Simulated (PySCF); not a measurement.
Gas-phase reaction: SiOCl2 ⇌ SiCl2 + O

Method: PySCF energies (xtb for GFN2) plus ideal-gas RRHO corrections (1 bar). † marks an energy on the PBE0/def2-TZVP geometry and frequencies; other levels use their own. MP2 and CCSD(T) freeze the core. Open shells (unrestricted): O (multiplicity 3, electronic degeneracy 9); the rest are closed-shell singlets. GFN2 has no spin-polarisation term. Spin-orbit splitting is ignored; it lowers the true energy and changes the entropy of O. B3LYP is the form with VWN-RPA correlation. SiOCl2: computed as isolated molecules; such fragments, hydroxides, amides, oligomers or adducts are transient or little studied in the gas. MP2 isn't extrapolated to the basis-set limit; its ΔH°(298 K) is 520.0 kJ in def2-SVP and 576.9 kJ in def2-TZVPP. CCSD(T) isn't extrapolated to the basis-set limit; its ΔH°(298 K) is 461.6 kJ in def2-SVP and 517.8 kJ in def2-TZVPP. The harmonic model lacks anharmonicity and excited electronic states, which grow with temperature; levels with a mode under 35 cm⁻¹ are left out.

| level | ΔE electronic, kJ | ΔH°(298 K), kJ | ΔS°(298 K), J/K | ΔG°(600 K), kJ |
|---|---|---|---|---|
| B3LYP/def2-TZVP† | 524 | 516 | 142 | 431 |
| BLYP/def2-TZVP† | 540 | 532 | 142 | 447 |
| CCSD(T)/def2-SVP† | 469 | 462 | 142 | 376 |
| GFN2-xTB | 1009 | 1001 | 140 | 916 |
| M06-2X/def2-TZVP† | 532 | 524 | 142 | 439 |
| MP2/def2-TZVPP† | 585 | 577 | 142 | 491 |
| PBE/def2-TZVP† | 564 | 557 | 142 | 471 |
| LDA/def2-TZVP† | 662 | 655 | 142 | 569 |
ΔH° is lowest at CCSD(T)/def2-SVP† and highest at GFN2-xTB. No reference value is set beside these.
